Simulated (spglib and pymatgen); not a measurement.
```yaml
crystal:
  lattice:
    - [0.00000, 4.87479, 4.87479]
    - [4.87479, 0.00000, 4.87479]
    - [4.87479, 4.87479, 0.00000]
  atoms:
    - { symbol: Cr, position: [0.87458, 0.87458, 0.37626] }
    - { symbol: Cr, position: [0.87458, 0.87458, 0.87458] }
    - { symbol: Cr, position: [0.37626, 0.87458, 0.87458] }
    - { symbol: Cr, position: [0.87458, 0.37626, 0.87458] }
    - { symbol: Co, position: [0.25000, 0.25000, 0.25000] }
    - { symbol: Ni, position: [0.50000, 0.50000, 0.50000] }
    - { symbol: S, position: [0.11957, 0.11957, 0.64129] }
    - { symbol: S, position: [0.11957, 0.11957, 0.11957] }
    - { symbol: S, position: [0.64129, 0.11957, 0.11957] }
    - { symbol: S, position: [0.11957, 0.64129, 0.11957] }
    - { symbol: S, position: [0.63056, 0.63056, 0.10832] }
    - { symbol: S, position: [0.63056, 0.63056, 0.63056] }
    - { symbol: S, position: [0.10832, 0.63056, 0.63056] }
    - { symbol: S, position: [0.63056, 0.10832, 0.63056] }
```

Q: Compute the reciprocal basis b1, b2, b3 (a_i·b_j = 2π δ_ij).

A: rows in 1/Å:
```
-0.6445   0.6445   0.6445
 0.6445  -0.6445   0.6445
 0.6445   0.6445  -0.6445
```

Zone volume 1.071 Å⁻³.

Q: How many irreducible k-points remain of a Γ-centred 4×4×4 mesh, with time reversal?

A: 8 of 64.

The structure is the DFT-relaxed one (GGA, GGA+U or r2SCAN) of Materials Project entry mp-1226342. Analysis: spglib and pymatgen, 0.01 Å.
